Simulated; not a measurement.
# Stack of 1T-SnSSe under 1T-SnSe2, upper layer turned by 180° in a perpendicular field

Wanted: the out-of-plane response of the stack of 1T-SnSSe under 1T-SnSe2, upper layer turned by 180°. A positive field points along +c.

Method: plane-wave DFT, PBE-D3(BJ), built-in PAW.

**1. The starting structure**

The cell holds 6 atoms: 3 Se, 2 Sn and 1 S. Cell: a = 3.828 Å, b = 3.827 Å, c = 45.408 Å, α = 90.0°, β = 90.0°, γ = 120.0°. Regions: layer 1: 1T-SnSSe, 3 atoms (1 Se, 1 Sn and 1 S); layer 2: 1T-SnSe2, 3 atoms (2 Se and 1 Sn). Vacuum lies along c.

**2. Relaxing the slab**

The starting cell is a guess, so the in-plane lattice and the atoms are relaxed first, with the slab cut off from its images along the normal.

input.yaml

```yaml
crystal:
  lattice:
    - [3.8275, 0.0, 0.0]
    - [-1.91375, 3.314712233, 0.0]
    - [0.0, 0.0, 45.4083600638]
  atoms:
    - { symbol: Se, position: [0.6666666667, 0.3333333333, 0.4206273905] }
    - { symbol: Sn, position: [0.0, 0.0, 0.4460289647] }
    - { symbol: S, position: [0.3333333333, 0.6666666667, 0.465726377] }
    - { symbol: Se, position: [0.6666666667, 0.3333333333, 0.5328946253] }
    - { symbol: Sn, position: [0.3333333333, 0.6666666667, 0.5561336174] }
    - { symbol: Se, position: [0.0, 0.0, 0.5793726095] }
  periodic: [true, true, false]
kpoints:
  mp_grid: { grid: [12, 12, 1] }
hamiltonian:
  xc: pbe
  dispersion: d3bj
scf:
  occupations: { method: fermi_dirac, width: 0.05 }
  convergence: { dr2_threshold: 1.0e-09 }
relax:
  f_tol: 0.004
  max_steps: 90
  cell: {}
output:
  write_potential: true
  write_density: true
  volumetric_format: npy
```

Launch:

```sh
> dft run input.yaml --threads 2 --pin off --max-ram 3072MiB --backend cpu --events-out ev --progress --plain --runs-dir out
```

Numbers of over 12 decimals in the logs are rounded to 6 here.

What it wrote:

```text
Warning: relax.cell: scf.convergence.dr2_threshold = 1e-9 eV is looser than the 2.02615320704e-10 eV advised for a relaxation that steers and ends on the stress (1e-10 eV for each atom of the cell: 6, times the square of relax.cell.stress_2d_tol = 0.05 N/m over 17.2 Å (the atoms' height at the walk's start and 5 Å past either face), 2.906e-2 GPa, over a crystal's default 0.05). What an SCF threshold leaves in a stress goes as its square root, and in the free energy as the threshold itself, and one threshold admits the most on a small cell: [figures from the program's tests cut] Set scf.convergence.dr2_threshold to 2.02615320704e-10 eV or tighter. [rest of the remark cut]
Engine: dft, aarch64-unknown-linux-gnu
Pseudopotentials: kind: paw
Pseudopotential: Se, paw, valence charge 16, recommended cutoff 420 eV (normal), Se.paw
Pseudopotential: Sn, paw, valence charge 14, recommended cutoff 420 eV (normal), Sn.paw
Pseudopotential: S, paw, valence charge 6, recommended cutoff 420 eV (normal), S.paw
Functional definition: PBE
  parameter kappa = 0.804
  parameter beta = 0.066725
  exchange = pbe_x(kappa = kappa, mu = beta*pi^2/3)
  correlation = pbe_c(beta = beta)
Crystal: 6 atoms, lattice volume = 576.099 Å³
Basis set: ecut = 420 eV, 11227 PW (Γ), exchange–correlation on 54×54×640 points (8 copies of the dense FFT grid, shifted against one another)
Bands: 50, of which v1, the nominal top of the filled ones, is band 41 counted from 1 (40 counted from 0)
Symmetry: 6 space group operations
Space group: P3m1 (ITA 156), of the structure as read, at distance tolerance 8.3e-5 Å
k-points: 19 of 144 (time reversal used)
Non-local potential: Se, projectors of the file, l = 0: 2, l = 1: 2, l = 2: 3, l = 3: 1
Non-local potential: Sn, projectors of the file, l = 0: 2, l = 1: 2, l = 2: 2, l = 3: 2
Non-local potential: S, projectors of the file, l = 0: 2, l = 1: 2, l = 2: 2
PAW form: soft (Blöchl's): semilocal exchange-correlation on the pseudo side does not see the compensation charge
PAW one-centre angular grid: Se, 590 points (default); XC on 64 Gauss nodes
PAW one-centre angular grid: Sn, 590 points (default); XC on 64 Gauss nodes
PAW one-centre angular grid: S, 110 points (default); XC on 64 Gauss nodes
Initial density: superposition of atomic densities (neutral atoms: chi_scale 0, normalization atom), corrected by the library's trained network
Initial wavefunctions: pseudopotential atomic-orbital guess
Functional: x = pbe(κ = 0.804, μ = 0.219515), c = pbe(β = 0.066725)
SCF iter   1: F=—  HF=-29356.107763 eV  |F-HF|=—  |Δ(HF+E_count)|=         —  Δρ=2.21e-3  dr2=5.64e-2  ethr=1.77e-3  ⟨swp⟩=16.7  Hψ=6371  notcnv=0  defer=18
preconditioner: auto → Resta (q_TF=auto, 1.971 Å⁻¹)  ε∞=1.4  [insulator: Δε(μ)=0.772 eV  Ē_g=16.915 eV  σ=0.050 eV  W_gap=1.00  n_scr=70 (ndim 8)  ℏωp=11.2 eV  f_vac=0.760  D(μ)=0.00/eV (n_scr^D=0)  ε∞_Penn≈1.4  vacuum switching on, ρ_ref=2.1e-2 e/Å³]
SCF iter   2: F=—  HF=-29356.095743 eV  |F-HF|=—  |Δ(HF+E_count)|=   1.20e-2  Δρ=9.00e-4  dr2=3.05e-2  ethr=6.88e-5  ⟨swp⟩=4.4  Hψ=2252  notcnv=0  defer=69
SCF iter   3: F=—  HF=-29356.093553 eV  |F-HF|=—  |Δ(HF+E_count)|=   2.19e-3  Δρ=5.73e-4  dr2=1.38e-2  ethr=3.72e-5  ⟨swp⟩=3.5  Hψ=1536  notcnv=0  defer=69
SCF iter   4: F=—  HF=-29356.092182 eV  |F-HF|=—  |Δ(HF+E_count)|=   1.37e-3  Δρ=3.05e-4  dr2=2.01e-3  ethr=1.68e-5  ⟨swp⟩=2.6  Hψ=1195  notcnv=0  defer=69
SCF iter   5: F=—  HF=-29356.092175 eV  |F-HF|=—  |Δ(HF+E_count)|=   6.61e-6  Δρ=1.48e-4  dr2=9.09e-4  ethr=2.45e-6  ⟨swp⟩=2.9  Hψ=1447  notcnv=0  defer=69
SCF iter   6: F=—  HF=-29356.092089 eV  |F-HF|=—  |Δ(HF+E_count)|=   8.62e-5  Δρ=5.27e-5  dr2=1.46e-5  ethr=1.11e-6  ⟨swp⟩=2.5  Hψ=1089  notcnv=0  defer=69
SCF iter   7: F=—  HF=-29356.092141 eV  |F-HF|=—  |Δ(HF+E_count)|=   5.16e-5  Δρ=2.47e-5  dr2=2.70e-6  ethr=1.78e-8  ⟨swp⟩=3.3  Hψ=2171  notcnv=0  defer=66
SCF iter   8: F=—  HF=-29356.092190 eV  |F-HF|=—  |Δ(HF+E_count)|=   4.96e-5  Δρ=6.76e-6  dr2=4.52e-7  ethr=3.29e-9  ⟨swp⟩=3.1  Hψ=2039  notcnv=0  defer=66
SCF iter   9: F=—  HF=-29356.092190 eV  |F-HF|=—  |Δ(HF+E_count)|=   3.61e-8  Δρ=1.97e-6  dr2=3.02e-8  ethr=5.51e-10  ⟨swp⟩=3.1  Hψ=1698  notcnv=0  defer=66
SCF iter  10: F=—  HF=-29356.092190 eV  |F-HF|=—  |Δ(HF+E_count)|=   8.13e-9  Δρ=8.47e-7  dr2=6.75e-9  ethr=3.69e-11  ⟨swp⟩=3.1  Hψ=2077  notcnv=0  defer=66
SCF iter  11: F=-29356.092190 eV  HF=-29356.092190 eV  |F-HF|=2.81e-9  |Δ(HF+E_count)|=   2.37e-9  Δρ=2.56e-7  dr2=3.31e-10  ethr=1.22e-12  ⟨swp⟩=10.1  Hψ=7720  notcnv=0
SCF 1 converged in 11 iterations: F = -29356.092190 eV  dr2 = 3.31e-10
  greatest PAW one-centre occupation: 1.000 electrons in one spin orbital (limit 2), on the Se atom at site 3 (counted from 0), in its partial waves of l = 2
relax step   1: F+E_penalty+E_count = -29356.09219025 eV  Δ(F+E_penalty+E_count) = +0.000e0 eV  max|allowed force component| = 5.712e0 eV/Å  Δτ_max = 0.0000 Å  P = +36.171 N/m  Ω = 576.099 Å³  fix = [c, alpha, beta]  reactions: c +0.000 N/m  (11 SCF iters, accepted)
Crystal: 6 atoms, lattice volume = 590.970 Å³
Basis set: ecut = 420 eV, 11671 PW (Γ), exchange–correlation on 54×54×640 points (8 copies of the dense FFT grid, shifted against one another)
Initial density: handed on by an earlier stage of this run
Initial wavefunctions: those handed on with the density
iter 1 solved again at ethr=1.88e-4 eV; its pass at ethr=3.10e-3 eV (dr2=1.54e-1 eV) is discarded
SCF iter   1: F=—  HF=-29359.462030 eV  |F-HF|=—  |Δ(HF+E_count)|=         —  Δρ=4.62e-3  dr2=1.52e-1  ethr=1.88e-4  ⟨swp⟩=5.2  Hψ=5934  notcnv=0  defer=1
preconditioner: auto → Resta (q_TF=auto, 1.963 Å⁻¹)  ε∞=1.4  [insulator: Δε(μ)=0.701 eV  Ē_g=16.436 eV  σ=0.050 eV  W_gap=1.00  n_scr=82 (ndim 8)  ℏωp=11.0 eV  f_vac=0.754  D(μ)=0.00/eV (n_scr^D=0)  ε∞_Penn≈1.4  vacuum switching on, ρ_ref=2.0e-2 e/Å³]
SCF iter   2: F=—  HF=-29359.430184 eV  |F-HF|=—  |Δ(HF+E_count)|=   3.18e-2  Δρ=2.27e-3  dr2=4.75e-2  ethr=1.85e-4  ⟨swp⟩=5.7  Hψ=1962  notcnv=0  defer=1
SCF iter   3: F=—  HF=-29359.432947 eV  |F-HF|=—  |Δ(HF+E_count)|=   2.76e-3  Δρ=1.45e-3  dr2=6.87e-2  ethr=5.80e-5  ⟨swp⟩=5.3  Hψ=2455  notcnv=0  defer=9
SCF iter   4: F=—  HF=-29359.424635 eV  |F-HF|=—  |Δ(HF+E_count)|=   8.31e-3  Δρ=7.31e-4  dr2=4.05e-3  ethr=5.80e-5  ⟨swp⟩=3.4  Hψ=1400  notcnv=0  defer=44
SCF iter   5: F=—  HF=-29359.425293 eV  |F-HF|=—  |Δ(HF+E_count)|=   6.58e-4  Δρ=3.34e-4  dr2=6.23e-3  ethr=4.94e-6  ⟨swp⟩=3.1  Hψ=1833  notcnv=0  defer=44
[...]
[... from here on, the SCF cycles and remarks between the steps are left out ...]
relax step   4: F+E_penalty+E_count = -29361.35734512 eV  Δ(F+E_penalty+E_count) = -4.106e-1 eV  max|allowed force component| = 3.210e-1 eV/Å  Δτ_max = 0.1945 Å  P = +0.184 N/m  Ω = 582.044 Å³  energy of the carried Pulay correction = -6.484e-4 eV  fix = [c, alpha, beta]  reactions: c +0.000 N/m  (13 SCF iters, accepted)
relax step   5: F+E_penalty+E_count = -29361.45931235 eV  Δ(F+E_penalty+E_count) = -1.020e-1 eV  max|allowed force component| = 1.166e-1 eV/Å  Δτ_max = 0.1945 Å  P = -0.802 N/m  Ω = 576.269 Å³  energy of the carried Pulay correction = -1.864e-5 eV  fix = [c, alpha, beta]  reactions: c -0.000 N/m  (14 SCF iters, accepted)
relax step   6: F+E_penalty+E_count = -29361.48261316 eV  Δ(F+E_penalty+E_count) = -2.330e-2 eV  max|allowed force component| = 1.172e-1 eV/Å  Δτ_max = 0.1077 Å  P = -0.380 N/m  Ω = 568.827 Å³  energy of the carried Pulay correction = +8.023e-4 eV  fix = [c, alpha, beta]  reactions: c -0.000 N/m  (13 SCF iters, accepted)
relax step   7: F+E_penalty+E_count = -29361.48747445 eV  Δ(F+E_penalty+E_count) = -4.861e-3 eV  max|allowed force component| = 2.072e-2 eV/Å  Δτ_max = 0.0472 Å  P = -0.071 N/m  Ω = 566.870 Å³  energy of the carried Pulay correction = +1.020e-3 eV  fix = [c, alpha, beta]  reactions: c -0.000 N/m  (10 SCF iters, accepted)
relax step   8: F+E_penalty+E_count = -29361.48850065 eV  Δ(F+E_penalty+E_count) = -1.026e-3 eV  max|allowed force component| = 1.133e-2 eV/Å  Δτ_max = 0.0299 Å  P = +0.079 N/m  Ω = 565.106 Å³  energy of the carried Pulay correction = +1.217e-3 eV  fix = [c, alpha, beta]  reactions: c +0.000 N/m  (10 SCF iters, accepted)
relax step   9: F+E_penalty+E_count = -29361.48853793 eV  Δ(F+E_penalty+E_count) = -3.728e-5 eV  max|allowed force component| = 6.708e-3 eV/Å  Δτ_max = 0.0051 Å  P = +0.054 N/m  Ω = 565.215 Å³  energy of the carried Pulay correction = +1.205e-3 eV  fix = [c, alpha, beta]  reactions: c +0.000 N/m  (8 SCF iters, accepted)
relax step  10: F+E_penalty+E_count = -29361.48852446 eV  Δ(F+E_penalty+E_count) = +1.347e-5 eV  max|allowed force component| = 3.303e-4 eV/Å  Δτ_max = 0.0018 Å  P = +0.001 N/m  Ω = 565.476 Å³  energy of the carried Pulay correction = +1.175e-3 eV  fix = [c, alpha, beta]  reactions: c +0.000 N/m  (7 SCF iters, accepted)
Initial wavefunctions: pseudopotential atomic-orbital guess (no wavefunctions were taken with the density)
iter 1 solved again at ethr=4.53e-7 eV; its pass at ethr=3.10e-3 eV (dr2=3.71e-4 eV) is discarded
SCF iter   1: F=—  HF=-29361.487840 eV  |F-HF|=—  |Δ(HF+E_count)|=         —  Δρ=9.53e-6  dr2=1.02e-7  ethr=4.53e-7  ⟨swp⟩=6.0  Hψ=9040  notcnv=0
eigensolver tolerance schedule: the retry pair's looser diagonalisation over-reported the residual by 3625.31 of it (diagonalisation noise at 1.13 of the residual, at the tolerance the schedule requests for it); recorded, not acted on — ethr = c·dr2/N_el stays at c = 1.0e-1
SCF iter   2: F=—  HF=-29361.487900 eV  |F-HF|=—  |Δ(HF+E_count)|=   5.96e-5  Δρ=4.90e-6  dr2=3.97e-8  ethr=1.25e-10  ⟨swp⟩=5.2  Hψ=3073  notcnv=0
SCF iter   3: F=—  HF=-29361.487900 eV  |F-HF|=—  |Δ(HF+E_count)|=   5.22e-8  Δρ=2.12e-6  dr2=1.69e-8  ethr=4.84e-11  ⟨swp⟩=2.6  Hψ=1518  notcnv=0
SCF iter   4: F=—  HF=-29361.487900 eV  |F-HF|=—  |Δ(HF+E_count)|=   1.17e-8  Δρ=9.04e-7  dr2=2.64e-8  ethr=2.06e-11  ⟨swp⟩=2.7  Hψ=1310  notcnv=0
SCF iter   5: F=—  HF=-29361.487900 eV  |F-HF|=—  |Δ(HF+E_count)|=   1.34e-9  Δρ=4.67e-7  dr2=2.65e-9  ethr=2.06e-11  ⟨swp⟩=2.4  Hψ=1253  notcnv=0
SCF iter   6: F=—  HF=-29361.487900 eV  |F-HF|=—  |Δ(HF+E_count)|=  2.04e-10  Δρ=2.01e-7  dr2=1.56e-9  ethr=3.23e-12  ⟨swp⟩=2.6  Hψ=1383  notcnv=0
SCF iter   7: F=-29361.487900 eV  HF=-29361.487900 eV  |F-HF|=0.00e0  |Δ(HF+E_count)|=  3.42e-10  Δρ=6.31e-8  dr2=4.72e-11  ethr=1.22e-12  ⟨swp⟩=13.8  Hψ=6288  notcnv=0
SCF 11 converged in 7 iterations: F = -29361.487900 eV  dr2 = 4.72e-11
relax step  11: F+E_penalty+E_count = -29361.48789978 eV  Δ(F+E_penalty+E_count) = +6.247e-4 eV  max|allowed force component| = 4.086e-4 eV/Å  Δτ_max = 0.0000 Å  P = -0.037 N/m  Ω = 565.476 Å³  fix = [c, alpha, beta]  reactions: c -0.000 N/m  stress off target by 3.74e-2 N/m on what of the cell is left free  SCF on the basis re-selected at this cell (its energy is not comparable with the rows above)  (7 SCF iters)
basis re-selected at this cell: Δ(F+E_penalty+E_count) = +6.247e-4 eV, ΔP = -0.039 N/m vs the last step (what re-selecting the basis moved, of the pressure what is left beyond the Pulay correction that the steps carried, after the strain that the cell walked since its last selection, with what the two solves' SCF thresholds leave and, on support functions, any second-order correction that the steps lacked; it is no m [...]
SCF converged after 7 iterations
Free energy (F): -29361.487900 eV
Harris-Foulkes:  -29361.487900 eV  (|F-HF|=0.00e0)
Internal energy: -29361.487719 eV  (E = F + TS)
E sigma→0 (E₀):  -29361.487810 eV
Entropy (-TS):   -0.000180 eV (-0.030 meV/atom)
Fermi energy:    -5.505418 eV
--- Per-component energies (eV) ---
  E_band       = -2473.118949
  E_kinetic    = 836.157929
  E_local      = -373573.261723  (includes V_loc(G=0)·N_el)
  E_nonlocal   = -1820.240690
  E_hartree    = 186364.535972
  E_xc         = -1171.441800
  E_vxc        = -570.433056  (∫ρ·V_xc dr)
  E_paw        = -14616.956999  (= ΣΔE_a)
  E_vpaw       = -74.409968  (= ΣTr[D̂ρ^β])
  E_aug_tail   = -0.001833  (compensation charges beyond the density's cutoff)
  E_ewald      = 174621.513895
  E_disp       = -1.792470  (pairwise vdW)
  E_smearing   = -0.000180  (= −TS)
  E_closure    = -0.000000  (closes the sum)
  Σ components = -29361.487900   (vs F -29361.487900, Δ=0.00e0)
--- Forces (eV/Å), atoms counted from 1 ---
  atom   1  Se     0.00000000     0.00000000    -0.00031625
  atom   2  Sn    -0.00000000     0.00000000     0.00003254
  atom   3  S     -0.00000000    -0.00000000    -0.00016355
  atom   4  Se    -0.00000000    -0.00000000    -0.00002857
  atom   5  Sn     0.00000000     0.00000000     0.00006601
  atom   6  Se     0.00000000     0.00000000     0.00040836
  max |Σ_I F_I| component: 1.46e-6 eV/Å
--- 2D stress c σ (N/m, compression-positive) ---
       -0.037387       0.000000      -0.000000
        0.000000      -0.037387      -0.000000
       -0.000000      -0.000000      -0.000000
  P = ½ c Tr σ = -0.0374 N/m
--- Band table (eV; the first three rows and the last of 19) ---
  k-point 0: bands = [... 37 lower, -6.1920, -6.1920, -5.8936, -5.8936, -4.6321, -3.7056, -2.9441, -2.5959, ... 5 higher]
  k-point 1: bands = [... 37 lower, -6.5029, -6.2057, -6.1993, -5.8352, -4.2127, -3.5399, -2.5268, -2.1747, ... 5 higher]
  k-point 2: bands = [... 37 lower, -6.9459, -6.3142, -6.2678, -5.8435, -3.9329, -3.5200, -2.1478, -1.7878, ... 5 higher]
  k-point 18: bands = [... 37 lower, -7.2337, -7.1589, -6.8318, -6.5370, -4.1613, -4.0076, -1.0121, -0.7564, ... 5 higher]
  the weakly bound empty levels are not read free of the cell's end (no_gap_told)
--- Relaxed structure (10 steps of the walk, 10 accepted, 1 SCFs on fresh bases) ---
  F+E_penalty+E_count = -29361.48789978 eV   max|allowed force component| = 4.086e-4 eV/Å   (the final SCF, on the basis selected at the relaxed cell)
  cell:  # Å, volume = 565.4760 Å³
    - [3.792048, 0, 0]
    - [-1.896024, 3.284010, 0]
    - [0, 0, 45.4083600638]
  atoms:
    - { symbol: Se, position: [0.666667, 0.333333, 0.401128] }
    - { symbol: Sn, position: [0, 0, 0.436468] }
    - { symbol: S, position: [0.333333, 0.666667, 0.468392] }
    - { symbol: Se, position: [0.666667, 0.333333, 0.529481] }
    - { symbol: Sn, position: [0.333333, 0.666667, 0.564945] }
    - { symbol: Se, position: [0, 0, 0.600370] }
```

The job ended after 11 min (2 threads of Arm Neoverse N1, shared host; peak memory 0.97 GiB; 22 min of CPU time).

Step by step:

```csv
step,energy less that of the first step (eV),largest force component (eV/Å),volume (Å³)
1,0.0000,5.7118,576.10
2,-3.3326,3.2271,590.97
3,-4.8545,1.4320,590.16
4,-5.2652,0.3210,582.04
5,-5.3671,0.1166,576.27
6,-5.3904,0.1172,568.83
7,-5.3953,0.0207,566.87
8,-5.3963,0.0113,565.11
9,-5.3963,0.0067,565.21
10,-5.3963,0.0003,565.48
11*,-5.3957,0.0004,565.48
```

Relaxation steps marked * repeat the geometry before them on a plane-wave basis chosen anew for their cell, so energy and pressure can jump there.

Forces are held to the 6 operations that the run works with; a distortion that breaks them can't arise in this run.

```csv
cell as run,before,after,change
a (Å),3.828,3.792,-0.9 %
b (Å),3.827,3.792,-0.9 %
```

The atoms that moved most (Å, along periodic axes as changes of fractional coordinates times the final cell, across vacuum about the mean position):

```csv
atom,dx,dy,dz,length
Se6,0.000,0.000,0.953,0.953
Se1,0.000,0.000,-0.885,0.885
Sn2,0.000,0.000,-0.434,0.434
Sn5,0.000,0.000,0.400,0.400
Se4,0.000,0.000,-0.155,0.155
S3,0.000,0.000,0.121,0.121
```

Final coordinates:

```xyz
6
Lattice="3.7920 0.0000 0.0000 -1.8960 3.2840 0.0000 0.0000 0.0000 45.4084" Properties=species:S:1:pos:R:3
Se    1.8960    1.0947   18.2146
Sn    0.0000    0.0000   19.8193
S     0.0000    2.1893   21.2689
Se    1.8960    1.0947   24.0428
Sn    0.0000    2.1893   25.6532
Se    0.0000    0.0000   27.2618
```

This step gave:

```yaml
energy_at_zero_smearing: -29361.4878 eV
```

The lattice constant a goes from 3.828 to 3.792 Å.

(Continued in part 2 of 2.)

[Logs are printed without paths, hosts, clocks, repeated set-up lines and the standing remarks that a program may print on its own settings, such as how far it seeks lower states.]

[Hosts, paths, dates, database ids (printed as entryN), source tags and the programs' standing remarks are cut or masked in the printed files.]

[Maps of the electrostatic potential energy from the program leave out the sawtooth potential of an applied field or a dipole correction, so their vacuum need not be flat; planar profiles and work functions include it.]
